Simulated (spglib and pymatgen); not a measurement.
## K10NbInAs6: a form to analyse

```cif
data_As12In2K20Nb2
_chemical_formula_sum 'K20 Nb2 In2 As12'
_space_group_name_H-M_alt 'Pc'
_space_group_IT_number 7
_space_group_name_Hall 'P -2yc'
_cell_length_a 9.27829
_cell_length_b 8.40711
_cell_length_c 17.81295
_cell_angle_alpha 90.000
_cell_angle_beta 120.016
_cell_angle_gamma 90.000
loop_
_atom_site_label
_atom_site_type_symbol
_atom_site_symmetry_multiplicity
_atom_site_Wyckoff_symbol
_atom_site_fract_x
_atom_site_fract_y
_atom_site_fract_z
_atom_site_occupancy
K1 K 2 a 0.09410 0.74770 0.41010 1
K2 K 2 a 0.90620 0.23800 0.09170 1
K3 K 2 a 0.83860 0.41970 0.25750 1
K4 K 2 a 0.15930 0.07950 0.74020 1
K5 K 2 a 0.45720 0.26150 0.25710 1
K6 K 2 a 0.54160 0.22890 0.73970 1
K7 K 2 a 0.84000 0.07640 0.41850 1
K8 K 2 a 0.15910 0.57650 0.08100 1
K9 K 2 a 0.73350 0.74470 0.07430 1
K10 K 2 a 0.26630 0.22830 0.42560 1
Nb1 Nb 2 a 0.49440 0.62340 0.42280 1
In1 In 2 a 0.50690 0.11550 0.08230 1
As1 As 2 a 0.51310 0.07310 0.92690 1
As2 As 2 a 0.48590 0.44930 0.06020 1
As3 As 2 a 0.80200 0.03050 0.22470 1
As4 As 2 a 0.23020 0.53610 0.28890 1
As5 As 2 a 0.22600 0.00000 0.07710 1
As6 As 2 a 0.74550 0.50520 0.42150 1
```

Task: Compute the powder pattern for Fe Kα radiation (λ = 1.93735 Å).

Result: Simulated powder pattern, Fe Kα, λ = 1.93735 Å (kinematic, ideal powder, no thermal factors, no anomalous dispersion; the 30 strongest lines at most, above 1 %, up to 2θ = 90°):

```
2θ (°)  I/Imax (%)                 hkl
------  ----------  ------------------
13.85          100               (100)
14.15           26            (-1 0 2)
14.43           22               (002)
15.08           54               (011)
17.89           54            (-1 1 1)
19.42           35            (-1 1 2)
19.63           36               (012)
24.11           14            (-2 0 2)
24.62           15               (102)
25.13           20            (-1 0 4)
26.65           25               (020)
34.63           21               (023)
35.02           68               (211)
35.76           60            (-2 1 5)
36.24           29            (-2 2 2)
36.60           63               (122)
36.95           94            (-1 2 4)
38.97           12               (220)
39.00           20            (-3 1 3)
42.33           75            (-1 3 1)
42.41           51               (300)
43.36           53            (-3 0 6)
44.27           81               (006)
47.64           26            (-2 3 2)
47.93           17               (132)
57.67           13               (400)
62.68           16               (135)
63.16           16            (-1 3 7)
69.60           23   (-4 3 1)+(-5 2 5)
70.52           26  (-4 3 7)+(-1 0 10)
```

Coordinates from mp-1224638 of the Materials Project (computed, not measured). By spglib and pymatgen, symprec 0.01 Å.
